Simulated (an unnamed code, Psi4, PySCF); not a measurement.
C4H14AlN, triplet, at a GFN2-xTB geometry (such geometries of metal compounds can be far from the true shape) (a higher spin typed on purpose: for a closed-shell molecule this is an excited state). Base run: CCSD(T)/STO-3G (PySCF).

Input for PySCF:
```python
from pyscf import gto, scf, cc

mol = gto.Mole()
mol.atom = '''
    Al    1.265225   -0.097680    1.350691
    H     0.962691   -1.683637    1.248548
    H     2.765998   -0.444134    0.621534
    H     2.335810    1.114305    0.531482
    C    -1.983199   -0.400321    0.867847
    C    -1.165899   -0.699061   -0.377841
    N     0.032661    0.132665   -0.482539
    C     0.851029   -0.353100   -1.580086
    C    -0.311103    1.527713   -0.698752
    H    -1.301457   -0.367831    1.724639
    H    -2.509036    0.548486    0.795599
    H    -2.716320   -1.187008    1.024064
    H    -0.822742   -1.734132   -0.321021
    H    -1.784767   -0.587761   -1.282144
    H     1.194612   -1.358632   -1.340033
    H     1.723953    0.286861   -1.689805
    H     0.297358   -0.374786   -2.525899
    H    -0.926758    1.661264   -1.595918
    H    -0.847407    1.912030    0.167110
    H     0.606544    2.104780   -0.806377
'''
mol.basis = 'sto-3g'
mol.charge = 0
mol.spin = 2
mol.verbose = 3
mol.build()

mf = scf.UHF(mol)
mf.kernel()

mycc = cc.CCSD(mf)
mycc.kernel()
et = mycc.ccsd_t()
print('E(CCSD(T)) = %.10f' % (mycc.e_tot + et))
```

The same geometry, method and basis name were run in the unnamed code and Psi4 and PySCF, at each program's defaults and at the settings that a row names. The base is PySCF at its defaults. Differences at the defaults can come from grids, fitting, cores and function types together.

```json
[
 {"code and settings": "PySCF, defaults (exact integrals, spherical functions, all electrons correlated)", "ΔE vs base (µEh)": "0.0", "basis functions": "48", "E (Eh)": "-450.69380", "SCF cycles": "11"},
 {"code and settings": "Psi4, defaults (exact integrals, spherical functions, all electrons correlated)", "ΔE vs base (µEh)": "0.0", "basis functions": "48", "E (Eh)": "-450.69380", "SCF cycles": "13"},
 {"code and settings": "unnamed code, defaults (factorised integrals, spherical functions, frozen core)", "ΔE vs base (µEh)": "9405", "basis functions": "48", "E (Eh)": "-450.68440", "SCF cycles": "-"},
 {"code and settings": "PySCF, frozen core", "ΔE vs base (µEh)": "9365", "basis functions": "48", "E (Eh)": "-450.68444", "SCF cycles": "11"},
 {"code and settings": "Psi4, exact integrals, spherical functions, frozen core", "ΔE vs base (µEh)": "9365", "basis functions": "48", "E (Eh)": "-450.68444", "SCF cycles": "13"},
 {"code and settings": "unnamed code, high accuracy, frozen core", "ΔE vs base (µEh)": "9365", "basis functions": "48", "E (Eh)": "-450.68444", "SCF cycles": "-"}
]
```

Open shells are given as the SCF converged; they aren't shown to be the lowest states, and a large step between rows can be another state.
